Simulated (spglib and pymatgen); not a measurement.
Space group P6₃/mmc (No. 194); a = 8.507 Å, b = 8.507 Å, c = 21.370 Å, α = 90.00°, β = 90.00°, γ = 120.00°

```csv
atom,site,symmetry,x,y,z
Cs,4f,3m.,0.3333,0.6667,0.0695
Cs,2b,-6m2,0.0000,0.0000,0.2500
Sc,4f,3m.,0.6667,0.3333,0.1586
I,12k,.m.,0.3406,0.1703,0.0896
I,6h,mm2,0.5104,0.0208,0.2500
```

Decompose the zone-centre vibrations into irreducible representations and say which are IR or Raman active.

Point group 6/mmm, 28 atoms in the primitive cell, 84 modes. Γ = 5A1g + 2A2g + 6B1g + B2g + 6E1g + 8E2g + A1u + 6A2u + 2B1u + 5B2u + 8E1u + 6E2u. Acoustic: A2u + E1u. IR active: 5A2u + 7E1u. Raman active: 5A1g + 6E1g + 8E2g. Silent: 2A2g + 6B1g + B2g + A1u + 2B1u + 5B2u + 6E2u. (Labels as in phonopy's character tables, standard setting.)

Coordinates from mp-1213817 of the Materials Project (computed, not measured). By spglib and pymatgen, symprec 0.01 Å.
